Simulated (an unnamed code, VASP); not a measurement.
**SnTe2 in two plane-wave programs**

One calculation is typed for both programs; each brings its own data sets. How far apart do they land? The cell is taken from a series of runs on this material, whose earlier steps may have relaxed, scaled, displaced or heated it; both programs get it as it stands.

Program: the unnamed code. Level of theory: plane waves, with VASP 6.6.1 beside it; PBE. Results are calculated unless marked as measured.

## 1. The structure

The cell holds 3 atoms: 1 Sn and 2 Te. Cell: a = 3.802 Å, b = 3.859 Å, c = 32.411 Å, α = 90.0°, β = 90.0°, γ = 119.5°. Vacuum lies along c.

## 2. VASP: zone-centre phonons, PBE

Second derivatives magnify differences that forces hide, and they need a tight electronic threshold.

Lines of VASP's logs that name or quote its potential files are left out.

The input, INCAR:

```
SYSTEM = SnTe2
PREC = Accurate
ENCUT = 500
EDIFF = 1E-08
NELM = 120
ISMEAR = 1
SIGMA = 0.2
LREAL = .FALSE.
ALGO = Normal
GGA = PE
NBANDS = 19
LORBIT = 11
LWAVE = .FALSE.
LCHARG = .FALSE.
ISIF = 2
IBRION = 8
LASPH = .TRUE.
GGA_COMPAT = .FALSE.
NELMDL = -8
KPAR = 2
```

The input, POSCAR:

```
SnTe2
1.0
    3.8021824467      0.0000000000      0.0000000000
   -1.9010912234      3.3586423205      0.0000000000
    0.0000000000      0.0000000000     32.4109654800
Sn Te
1 2
Direct
    0.3362209319      0.6724418637      0.3085375537
    0.6652228674      0.3304457348      0.3742711030
    0.6652228674      0.3304457348      0.2428040045
```

The input, KPOINTS:

```
Automatic mesh
0
Gamma
12 12 1
0 0 0
```

Potentials, in the order of the species: Sn_d and Te (PBE family, release 64).

Launch:

```
$ mpirun -np 2 vasp_std
```

Numbers of over 12 decimals in the logs are rounded to 6 here.

The program printed:

```text
[banner, memory and clock lines left out]
running    2 mpi-ranks, on    1 nodes
 distrk:  each k-point on    1 cores,    2 groups
 distr:  one band on    1 cores,    1 groups

 POSCAR found type information on POSCAR SnTe
 POSCAR found :  2 types and       3 ions
 LDA part: xc-table for (Slater+PW92), standard interpolation
 POSCAR, INCAR and KPOINTS ok, starting setup
 FFT: planning ... GRIDC
 FFT: planning ... GRID_SOFT
 FFT: planning ... GRID
 WAVECAR not read
 entering main loop
       N       E                     dE             d eps       ncg     rms          rms(c)
DAV:   1     0.157648755229E+03    0.15765E+03   -0.99203E+03  1978   0.971E+02
DAV:   2     0.519976276329E+01   -0.15245E+03   -0.14926E+03  2225   0.205E+02
DAV:   3    -0.931977716186E+01   -0.14520E+02   -0.14433E+02  2045   0.758E+01
DAV:   4    -0.983669796132E+01   -0.51692E+00   -0.51630E+00  2395   0.162E+01
DAV:   5    -0.984647623112E+01   -0.97783E-02   -0.97778E-02  2379   0.221E+00
DAV:   6    -0.984678991469E+01   -0.31368E-03   -0.31368E-03  2417   0.279E-01
DAV:   7    -0.984680135883E+01   -0.11444E-04   -0.11444E-04  2471   0.511E-02
DAV:   8    -0.984680186283E+01   -0.50400E-06   -0.50404E-06  2409   0.828E-03    0.617E+00
DAV:   9    -0.980794460201E+01    0.38857E-01   -0.60497E-02  2103   0.245E+00    0.370E+00
DAV:  10    -0.979682958275E+01    0.11115E-01   -0.56120E-02  2033   0.175E+00    0.263E-01
DAV:  11    -0.979656504706E+01    0.26454E-03   -0.63743E-03  1812   0.668E-01    0.226E-01
DAV:  12    -0.979646638183E+01    0.98665E-04   -0.33327E-04  2432   0.138E-01    0.105E-01
DAV:  13    -0.979636742765E+01    0.98954E-04   -0.12808E-04  1997   0.892E-02    0.525E-02
DAV:  14    -0.979635027423E+01    0.17153E-04   -0.73667E-05  1964   0.413E-02    0.110E-02
[...]
DAV:  22    -0.979661042755E+01   -0.21559E-05   -0.25373E-08  1657   0.555E-04    0.509E-04
DAV:  23    -0.979661141317E+01   -0.98562E-06   -0.15496E-08  1627   0.345E-04    0.423E-04
DAV:  24    -0.979661207318E+01   -0.66001E-06   -0.58231E-09  1496   0.229E-04    0.149E-04
DAV:  25    -0.979661241776E+01   -0.34459E-06   -0.14657E-09  1561   0.151E-04    0.164E-04
DAV:  26    -0.979661255853E+01   -0.14077E-06    0.82625E-10  1578   0.886E-05    0.654E-05
DAV:  27    -0.979661260298E+01   -0.44449E-07    0.12848E-09  1472   0.541E-05    0.115E-05
DAV:  28    -0.979661261740E+01   -0.14415E-07    0.14018E-09  1331   0.293E-05    0.425E-06
DAV:  29    -0.979661262680E+01   -0.94005E-08    0.14094E-09  1267   0.269E-05
   1 F= -.97966126E+01 E0= -.97963753E+01  d E =-.712022E-03
 Linear response reoptimize wavefunctions to high precision
DAV:   1    -0.979661262951E+01   -0.27085E-08    0.14330E-09  1419   0.167E-05
DAV:   2    -0.979661262950E+01    0.90949E-11    0.14424E-09  1103   0.799E-06
DAV:   3    -0.979661262950E+01    0.00000E+00    0.14427E-09  1006   0.470E-06
 Linear response DOF=           6
 Linear response progress:
  Degree of freedom:   1/  6
       N       E                     dE             d eps       ncg     rms          rms(c)
RMM:   1    -0.209319015701E+00   -0.20932E+00    0.49951E-01  3307   0.117E+01
RMM:   2    -0.214142272955E+00   -0.48233E-02   -0.12988E-02  5005   0.847E-01    0.538E-02
RMM:   3    -0.214127793617E+00    0.14479E-04   -0.11824E-03  5384   0.229E-01    0.254E-02
RMM:   4    -0.213977199601E+00    0.15059E-03   -0.94126E-05  5647   0.691E-02    0.139E-02
RMM:   5    -0.213881497466E+00    0.95702E-04   -0.12929E-05  5404   0.258E-02    0.294E-03
RMM:   6    -0.213870943212E+00    0.10554E-04   -0.15059E-06  5964   0.973E-03    0.142E-03
RMM:   7    -0.213875374767E+00   -0.44316E-05    0.13143E-07  5938   0.379E-03    0.200E-04
RMM:   8    -0.213874691057E+00    0.68371E-06    0.18091E-07  6090   0.160E-03    0.115E-04
RMM:   9    -0.213874804388E+00   -0.11333E-06    0.87019E-08  5973   0.724E-04    0.337E-05
RMM:  10    -0.213874747281E+00    0.57107E-07    0.55727E-08  6239   0.327E-04    0.111E-05
RMM:  11    -0.213874772665E+00   -0.25384E-07    0.55798E-08  6230   0.157E-04    0.869E-06
RMM:  12    -0.213874766077E+00    0.65878E-08    0.30704E-08  6257   0.798E-05    0.360E-06
 first order change of Fermi-energy  -0.92015E-04
 force on displaced ion       1 direction 1 :  -2.048   0.002   0.000
 Linear response progress:
  Degree of freedom:   2/  6
       N       E                     dE             d eps       ncg     rms          rms(c)
RMM:   1    -0.209593216601E+00   -0.20959E+00    0.48875E-01  1925   0.116E+01
RMM:   2    -0.214534065663E+00   -0.49408E-02   -0.12933E-02  2885   0.842E-01    0.557E-02
RMM:   3    -0.214519901114E+00    0.14165E-04   -0.11791E-03  3118   0.228E-01    0.267E-02
RMM:   4    -0.214369431829E+00    0.15047E-03   -0.95438E-05  3261   0.684E-02    0.144E-02
RMM:   5    -0.214274904621E+00    0.94527E-04   -0.12869E-05  3205   0.259E-02    0.304E-03
RMM:   6    -0.214265909497E+00    0.89951E-05   -0.15161E-06  3523   0.937E-03    0.150E-03
RMM:   7    -0.214269981667E+00   -0.40722E-05   -0.21111E-07  3453   0.359E-03    0.275E-04
RMM:   8    -0.214269455041E+00    0.52663E-06   -0.23593E-08  3480   0.151E-03    0.102E-04
RMM:   9    -0.214269344398E+00    0.11064E-06    0.98242E-09  3445   0.680E-04    0.406E-05
RMM:  10    -0.214269246852E+00    0.97546E-07    0.33620E-09  3594   0.305E-04    0.163E-05
RMM:  11    -0.214269273494E+00   -0.26641E-07    0.55671E-09  3548   0.148E-04    0.978E-06
RMM:  12    -0.214269281692E+00   -0.81982E-08    0.48325E-09  3575   0.760E-05    0.393E-06
 first order change of Fermi-energy   0.15759E-02
 force on displaced ion       1 direction 2 :   0.000  -2.071   0.000
 Linear response progress:
  Degree of freedom:   3/  6
       N       E                     dE             d eps       ncg     rms          rms(c)
RMM:   1    -0.239720405772E+00   -0.23972E+00    0.32724E-01  1952   0.103E+01
RMM:   2    -0.244502183126E+00   -0.47818E-02   -0.14188E-02  2919   0.848E-01    0.121E-01
RMM:   3    -0.244435010199E+00    0.67173E-04   -0.12400E-03  3132   0.241E-01    0.637E-02
RMM:   4    -0.244323266552E+00    0.11174E-03   -0.16005E-04  3253   0.825E-02    0.430E-02
RMM:   5    -0.244184232833E+00    0.13903E-03   -0.59726E-05  3049   0.381E-02    0.125E-02
RMM:   6    -0.244168357825E+00    0.15875E-04   -0.14264E-06  3277   0.140E-02    0.555E-03
RMM:   7    -0.244188995663E+00   -0.20638E-04   -0.43116E-06  3157   0.657E-03    0.111E-03
RMM:   8    -0.244182287619E+00    0.67080E-05    0.29348E-06  3382   0.261E-03    0.717E-04
RMM:   9    -0.244181450957E+00    0.83666E-06   -0.25786E-07  3195   0.134E-03    0.199E-04
RMM:  10    -0.244181502504E+00   -0.51546E-07   -0.12613E-07  3363   0.617E-04    0.215E-04
RMM:  11    -0.244182154619E+00   -0.65212E-06   -0.47901E-07  3079   0.565E-04    0.798E-05
RMM:  12    -0.244181568821E+00    0.58580E-06   -0.40355E-07  3333   0.265E-04    0.488E-05
RMM:  13    -0.244181258456E+00    0.31036E-06   -0.14264E-07  3297   0.212E-04    0.348E-05
RMM:  14    -0.244181391364E+00   -0.13291E-06   -0.22879E-07  3337   0.123E-04    0.258E-05
RMM:  15    -0.244181377378E+00    0.13986E-07   -0.12610E-07  3345   0.133E-04    0.956E-06
RMM:  16    -0.244181369836E+00    0.75419E-08   -0.44718E-08  3426   0.520E-05    0.668E-06
 first order change of Fermi-energy  -0.38955E-03
 force on displaced ion       1 direction 3 :   0.000  -0.014  -2.960
 Linear response progress:
  Degree of freedom:   4/  6
       N       E                     dE             d eps       ncg     rms          rms(c)
RMM:   1    -0.404036604727E-01   -0.40404E-01    0.35556E-02  6326   0.824E-01
RMM:   2    -0.401277469422E-01    0.27591E-03   -0.20087E-03  5014   0.229E-01    0.342E-02
RMM:   3    -0.401474970724E-01   -0.19750E-04   -0.14698E-04  5721   0.646E-02    0.232E-02
RMM:   4    -0.401438755436E-01    0.36215E-05   -0.10712E-05  5572   0.181E-02    0.106E-02
RMM:   5    -0.401390070596E-01    0.48685E-05   -0.19307E-06  5551   0.937E-03    0.201E-03
RMM:   6    -0.401366525640E-01    0.23545E-05   -0.66101E-07  5882   0.273E-03    0.146E-03
RMM:   7    -0.401323393323E-01    0.43132E-05   -0.46545E-07  5537   0.136E-03    0.325E-04
RMM:   8    -0.401309267322E-01    0.14126E-05    0.40178E-08  5886   0.432E-04    0.725E-05
RMM:   9    -0.401311592951E-01   -0.23256E-06    0.54798E-10  6105   0.141E-04    0.434E-05
RMM:  10    -0.401312542285E-01   -0.94933E-07    0.15129E-07  5980   0.529E-05    0.100E-05
RMM:  11    -0.401312511053E-01    0.31232E-08    0.13572E-08  6230   0.196E-05    0.278E-06
 first order change of Fermi-energy  -0.13187E-03
 force on displaced ion       2 direction 1 :  -1.107  -0.010  -0.002
 Linear response progress:
  Degree of freedom:   5/  6
       N       E                     dE             d eps       ncg     rms          rms(c)
RMM:   1    -0.410731730875E-01   -0.41073E-01    0.36391E-02  3665   0.838E-01
RMM:   2    -0.407209960848E-01    0.35218E-03   -0.20555E-03  2908   0.235E-01    0.361E-02
RMM:   3    -0.407452784896E-01   -0.24282E-04   -0.14645E-04  3337   0.660E-02    0.248E-02
RMM:   4    -0.407467612698E-01   -0.14828E-05   -0.10984E-05  3252   0.182E-02    0.118E-02
RMM:   5    -0.407487792223E-01   -0.20180E-05   -0.18989E-06  3240   0.988E-03    0.240E-03
RMM:   6    -0.407474268776E-01    0.13523E-05   -0.27244E-07  3389   0.291E-03    0.157E-03
RMM:   7    -0.407450105503E-01    0.24163E-05   -0.37576E-08  3231   0.138E-03    0.414E-04
RMM:   8    -0.407437295780E-01    0.12810E-05   -0.64147E-08  3288   0.490E-04    0.588E-05
RMM:   9    -0.407438609949E-01   -0.13142E-06   -0.84368E-08  3637   0.151E-04    0.383E-05
RMM:  10    -0.407439449358E-01   -0.83941E-07    0.19371E-07  3441   0.537E-05    0.896E-06
RMM:  11    -0.407439376818E-01    0.72540E-08    0.55661E-08  3603   0.206E-05    0.307E-06
 first order change of Fermi-energy  -0.39340E-03
 force on displaced ion       2 direction 2 :   0.000  -1.169   0.013
 Linear response progress:
  Degree of freedom:   6/  6
       N       E                     dE             d eps       ncg     rms          rms(c)
RMM:   1    -0.778397911943E-01   -0.77840E-01    0.62277E-02  3579   0.983E-01
RMM:   2    -0.775506631561E-01    0.28913E-03   -0.30962E-03  3111   0.255E-01    0.823E-02
RMM:   3    -0.775725606895E-01   -0.21898E-04   -0.19548E-04  3262   0.735E-02    0.472E-02
RMM:   4    -0.776050632314E-01   -0.32503E-04   -0.41847E-05  3036   0.345E-02    0.206E-02
RMM:   5    -0.775918727957E-01    0.13190E-04   -0.95720E-06  3243   0.136E-02    0.116E-02
RMM:   6    -0.775889705017E-01    0.29023E-05   -0.15923E-06  3152   0.631E-03    0.562E-03
RMM:   7    -0.775859675422E-01    0.30030E-05   -0.25163E-07  3126   0.285E-03    0.383E-04
RMM:   8    -0.775865952178E-01   -0.62768E-06   -0.37318E-08  3196   0.982E-04    0.331E-04
RMM:   9    -0.775869854847E-01   -0.39027E-06    0.10405E-07  3173   0.462E-04    0.156E-04
RMM:  10    -0.775872285228E-01   -0.24304E-06    0.59287E-08  3373   0.203E-04    0.812E-05
RMM:  11    -0.775873778166E-01   -0.14929E-06    0.36017E-09  2959   0.247E-04    0.585E-05
RMM:  12    -0.775875002064E-01   -0.12239E-06   -0.12926E-07  3299   0.114E-04    0.245E-05
RMM:  13    -0.775876862773E-01   -0.18607E-06    0.12306E-07  3137   0.122E-04    0.155E-05
RMM:  14    -0.775877368880E-01   -0.50611E-07   -0.43852E-08  3350   0.622E-05    0.846E-06
RMM:  15    -0.775877664826E-01   -0.29595E-07    0.40371E-09  3326   0.447E-05    0.759E-06
RMM:  16    -0.775877734712E-01   -0.69886E-08   -0.73579E-09  3262   0.294E-05    0.251E-06
 first order change of Fermi-energy   0.27837E+00
 force on displaced ion       2 direction 3 :  -0.000   0.014  -2.612
 Linear response finished
```

Hardware: 2 MPI ranks of AMD EPYC 7R13 (Zen 3), shared host.

From OUTCAR (step 2):

```text
ion  position               nearest neighbor table
   1  0.336  0.672  0.309-   3 3.07   2 3.07   3 3.08   3 3.08   2 3.08   2 3.08
   2  0.665  0.330  0.374-   1 3.07   1 3.08   1 3.08
   3  0.665  0.330  0.243-   1 3.07   1 3.08   1 3.08

  LATTYP: Found a base centered orthorhombic cell.
 ALAT       =     3.8021824467
 B/A-ratio  =     1.7666918238
 C/A-ratio  =     8.5243056940

 Subroutine GETGRP returns: Found  4 space group operations
 (whereof  2 operations were pure point group operations)

The static configuration has the point symmetry C_1h.
 The point group associated with its full space group is C_2v.

 Found     43 irreducible k-points:

   k-points           NKPTS =     43   k-points in BZ     NKDIM =     43   number of bands    NBANDS=     19

   dimension x,y,z NGX =    28 NGY =   28 NGZ =  240
   dimension x,y,z NGXF=    56 NGYF=   56 NGZF=  480

   ENCUT  =  500.0 eV  36.75 Ry    6.06 a.u.   6.93  7.04 59.09*2*pi/ulx,y,z

   NELECT =      26.0000    total number of electrons

 k-points in reciprocal lattice and weights: Automatic mesh
   0.00000000  0.00000000  0.00000000       0.007
   0.08333333 -0.00000000  0.00000000       0.028
   0.16666667 -0.00000000  0.00000000       0.028
   0.25000000 -0.00000000  0.00000000       0.028
   0.33333333 -0.00000000  0.00000000       0.028
   0.41666667  0.00000000  0.00000000       0.028
   0.50000000 -0.00000000  0.00000000       0.014
   0.00000000  0.08333333  0.00000000       0.014
   0.08333333  0.08333333  0.00000000       0.028
[...]
0.16666667  0.41666667  0.00000000       0.014
   0.00000000  0.50000000  0.00000000       0.007

 average (electrostatic) potential at core
       1-109.4367       2 -96.7665       3 -96.7665

  Total       -0.4487844     -0.2070845      0.0020827      0.0000000      0.0000000      0.0000000
  in kB       -1.7372393     -0.8016218      0.0080622      0.0000000      0.0000000      0.0000000
  external PRESSURE =      -0.8435996 kB  Pullay stress =       0.0000000 kB

  energy-cutoff  :      500.00
  volume of cell :      413.89
      direct lattice vectors                 reciprocal lattice vectors
     3.802182447  0.000000000  0.000000000     0.263006843  0.148869678  0.000000000
    -1.901091223  3.358642321  0.000000000     0.000000000  0.297739356  0.000000000
     0.000000000  0.000000000 32.410965480     0.000000000  0.000000000  0.030853755

 POSITION                                       TOTAL-FORCE (eV/Angst)
 -----------------------------------------------------------------------------------
      0.00000      2.25849     10.00000        -0.000000      0.000775      0.000000
      1.90109      1.10985     12.13049         0.000000     -0.000388      0.003468
      1.90109      1.10985      7.86951         0.000000     -0.000388     -0.003468
 -----------------------------------------------------------------------------------
    total drift:                                0.000000      0.000714      0.000056

 Eigenvectors and eigenvalues of the dynamical matrix
 ----------------------------------------------------

   1 f  =    2.985934 THz    18.761178 2PiTHz   99.600045 cm-1    12.348826 meV
             X         Y         Z           dx          dy          dz
      0.000000  2.258492 10.000000    -0.000000   -0.000000   -0.826767
      1.901091  1.109849 12.130488    -0.000000    0.005805    0.397737
      1.901091  1.109849  7.869512     0.000000   -0.005805    0.397737

   2 f  =    2.684370 THz    16.866394 2PiTHz   89.540947 cm-1    11.101657 meV
             X         Y         Z           dx          dy          dz
      0.000000  2.258492 10.000000    -0.000000    0.121078    0.000000
      1.901091  1.109849 12.130488     0.000000   -0.059037    0.699417
      1.901091  1.109849  7.869512     0.000000   -0.059037   -0.699417

   3 f  =    2.498860 THz    15.700801 2PiTHz   83.352998 cm-1    10.334450 meV
             X         Y         Z           dx          dy          dz
      0.000000  2.258492 10.000000    -0.000000    0.816015   -0.000000
      1.901091  1.109849 12.130488     0.000000   -0.395278   -0.103996
      1.901091  1.109849  7.869512     0.000000   -0.395278    0.103996

   4 f  =    2.482551 THz    15.598331 2PiTHz   82.809004 cm-1    10.267003 meV
             X         Y         Z           dx          dy          dz
      0.000000  2.258492 10.000000    -0.827079   -0.000000    0.000000
      1.901091  1.109849 12.130488     0.397455    0.000000    0.000000
      1.901091  1.109849  7.869512     0.397455    0.000000   -0.000000

   5 f  =    1.573459 THz     9.886332 2PiTHz   52.484930 cm-1     6.507299 meV
             X         Y         Z           dx          dy          dz
      0.000000  2.258492 10.000000    -0.000000    0.000000   -0.007206
      1.901091  1.109849 12.130488     0.000000   -0.707083    0.002831
      1.901091  1.109849  7.869512    -0.000000    0.707083    0.002831

   6 f  =    1.514832 THz     9.517969 2PiTHz   50.529351 cm-1     6.264838 meV
             X         Y         Z           dx          dy          dz
      0.000000  2.258492 10.000000    -0.000000    0.000000    0.000000
      1.901091  1.109849 12.130488     0.707107    0.000000   -0.000000
      1.901091  1.109849  7.869512    -0.707107   -0.000000   -0.000000

   7 f/i=    0.003640 THz     0.022871 2PiTHz    0.121420 cm-1     0.015054 meV
             X         Y         Z           dx          dy          dz
      0.000000  2.258492 10.000000     0.000000    0.000000    0.562498
      1.901091  1.109849 12.130488     0.000000   -0.000525    0.584635
      1.901091  1.109849  7.869512     0.000000    0.000525    0.584635

   8 f/i=    0.004114 THz     0.025847 2PiTHz    0.137219 cm-1     0.017013 meV
             X         Y         Z           dx          dy          dz
      0.000000  2.258492 10.000000     0.562086    0.000000   -0.000000
      1.901091  1.109849 12.130488     0.584833    0.000000   -0.000000
      1.901091  1.109849  7.869512     0.584833    0.000000   -0.000000

   9 f/i=    0.005468 THz     0.034357 2PiTHz    0.182398 cm-1     0.022615 meV
             X         Y         Z           dx          dy          dz
      0.000000  2.258492 10.000000     0.000000   -0.565208    0.000000
      1.901091  1.109849 12.130488     0.000000   -0.583327   -0.000316
      1.901091  1.109849  7.869512     0.000000   -0.583327    0.000316

 ELASTIC MODULI CONTR FROM IONIC RELAXATION (kBar)
 Direction    XX          YY          ZZ          XY          YZ          ZX
 --------------------------------------------------------------------------------
 XX         -53.0499    -29.4498    -70.8720      0.0000     -0.0000      0.0000
 YY         -29.4498    -68.8013    -83.6195      0.0000     -0.0000      0.0000
 ZZ         -70.8720    -83.6195   -132.0554      0.0000     -0.0000      0.0000
 XY           0.0000      0.0000      0.0000    -11.3368      0.0000      0.0000
 YZ          -0.0000     -0.0000     -0.0000      0.0000     -4.9728      0.0000
 ZX           0.0000      0.0000      0.0000      0.0000      0.0000    -71.1625
 --------------------------------------------------------------------------------
```

[end of part 1 of 2]

[Lines on the potential files, build, host, timing and source positions are cut from VASP's logs without a mark.]

[Logs are printed without paths, hosts, clocks, repeated set-up lines and the standing remarks that a program may print on its own settings, such as how far it seeks lower states.]

[Hosts, paths, dates, database ids (printed as entryN), source tags and the programs' standing remarks are cut or masked in the printed files.]

[VASP runs that did not converge can be left out without a line of their own.]
